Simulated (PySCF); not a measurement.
Gas-phase reaction: 2 SnO2 = Sn2O2 + O2

Energies from PySCF, thermal terms from the rigid-rotor harmonic-oscillator model, ideal gas at 1 bar. † marks an energy on the PBE0/def2-TZVP geometry and frequencies; other levels use their own. MP2 and CCSD(T) freeze the core. Open shells (unrestricted): O2 (multiplicity 3); the rest are closed-shell singlets. Sn: scalar-relativistic def2 core potential, no spin-orbit coupling. SnO2, Sn2O2: computed as isolated molecules; such fragments, hydroxides, amides, oligomers or adducts are transient or little studied in the gas. MP2 isn't extrapolated to the basis-set limit; its ΔH°(298 K) is -359.3 kJ in def2-SVP and -267.3 kJ in def2-TZVPP. CCSD(T) isn't extrapolated to the basis-set limit; its ΔH°(298 K) is -412.4 kJ in def2-SVP and -317.0 kJ in def2-TZVPP. The harmonic model lacks anharmonicity and excited electronic states, which grow with temperature; levels with a mode under 35 cm⁻¹ are left out. Warning, large T1 diagnostic: SnO2 (CCSD(T)/def2-SVP†).

| level | ΔE electronic, kJ | ΔH°(298 K), kJ | ΔS°(298 K), J/K | ΔG°(1800 K), kJ |
|---|---|---|---|---|
| BLYP/def2-TZVP† | -275 | -275 | 7 | -280 |
| CCSD(T)/def2-SVP† | -413 | -412 | 7 | -418 |
| HF/def2-TZVP† | -580 | -579 | 7 | -585 |
| MP2/def2-TZVPP† | -268 | -267 | 7 | -273 |
| PBE0/def2-TZVP | -372 | -371 | 7 | -377 |
| r2SCAN/def2-TZVP† | -339 | -338 | 7 | -343 |
| ωB97X-V/def2-TZVP† | -391 | -390 | 7 | -396 |
ΔH° is lowest at HF/def2-TZVP† and highest at MP2/def2-TZVPP†. No reference value is set beside these.
